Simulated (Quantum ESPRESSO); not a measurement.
Quantum ESPRESSO 7.5, DFT, PBE, plane waves, SSSP 1.1.2 efficiency PBE: diamond, atoms displaced (C64), 64 atoms. Basis and mesh were picked for this test and aren't claimed converged.

```fortran
&CONTROL
  calculation = 'scf'
  pseudo_dir = './pseudo'
  outdir = './out'
  tprnfor = .true.
  tstress = .false.
/
&SYSTEM
  ibrav = 0
  nat = 64
  ntyp = 1
  ecutwfc = 45
  ecutrho = 360
  occupations = 'fixed'
/
&ELECTRONS
  conv_thr = 6.4e-08
/
ATOMIC_SPECIES
C 12.0110 C.pbe-n-kjpaw_psl.1.0.0.UPF
CELL_PARAMETERS angstrom
  7.134000000000   0.000000000000   0.000000000000
  0.000000000000   7.134000000000   0.000000000000
  0.000000000000   0.000000000000   7.134000000000
ATOMIC_POSITIONS crystal
C   0.000106000000   0.001980000000   0.997014000000
C   0.127019000000   0.116315000000   0.132085000000
C   0.004871000000   0.252487000000   0.248472000000
C   0.121268000000   0.378120000000   0.382524000000
... (57 lines of coordinates left out) ...
C   0.872017000000   0.622219000000   0.870810000000
C   0.744506000000   0.753959000000   0.500451000000
C   0.871999000000   0.873918000000   0.628660000000
K_POINTS automatic
2 2 2 0 0 0
```

The program reports k-points computed: 8, bands: 128, electrons: 256, G-vectors of the density: 282545, FFT grid: 81×81×81.

It runs on a single node (AMD EPYC (Zen 5), 96 cores on 1 socket, no SMT, 12 L3 cache groups).

Times are wall-clock medians of two to five runs, from launch to exit, with nothing else on the machine. Unless noted, each process is bound to its own block of adjacent cores. The times hold for this build (conda-forge: Open MPI 5.0, OpenMP, OpenBLAS 0.3.34 (pthreads), FFTW, ScaLAPACK, ELPA). Scratch files lie in a memory file system.

Started as
```bash
OMP_NUM_THREADS=1 mpirun -np 96 pw.x -nk 8 -in pw.in
```
(96 ranks, diagonalization = david (default), diago_cg_maxiter = 20 (default)) it takes 7.2 s and 9 SCF iterations.

Question: What happens to the run time with diagonalization = cg, diago_cg_maxiter = 5?

Answer: About 36 s (2 runs within 2 %): 5.0× as long. The largest move is in non-local projectors (h_psi:calbec, add_vuspsi, s_psi): 0.94 s to 21 s. SCF iterations go from 9 to 10. Change in the result: energy under 0.001 meV/atom, forces (largest component) 0.42 meV/Å.
